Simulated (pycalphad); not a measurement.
All values are pycalphad results on the COST 507 light-alloy database (1999) (1 atm), not direct measurements. The database dates from 1999; later assessments differ in places, in temperatures and in the compounds included. Amounts are mole fractions of atoms. Diffusion is slow at the low end, where real alloys seldom reach equilibrium.

Q: Give the equilibrium state of Mg-0.72Zn (at.%) at 875 K.

A: hcp, fraction 0.955, with 0.48 Zn at.%; liquid, fraction 0.045, with 5.9 Zn at.%.

Q: Give the equilibrium state of Mg-0.72Zn (at.%) at 400 K.

A: 
```
T = 400.00 K, P = 101325 Pa, N = 1 mol of atoms
G = -13629 J/mol, H = 2559 J/mol, S = 40.47 J/(mol K)  (SER reference)
chemical potentials (J/mol): Mg -13485, Zn -33443
phase             fraction      x(Mg)      x(Zn)
HCP_A3              0.9974     0.9942     0.0058
MGZN                0.0026     0.4800     0.5200
```

Database names, with the compositions (at.%) that they take in these runs: MGZN: Zn 52 Mg 48. HCP_A3 is hcp.
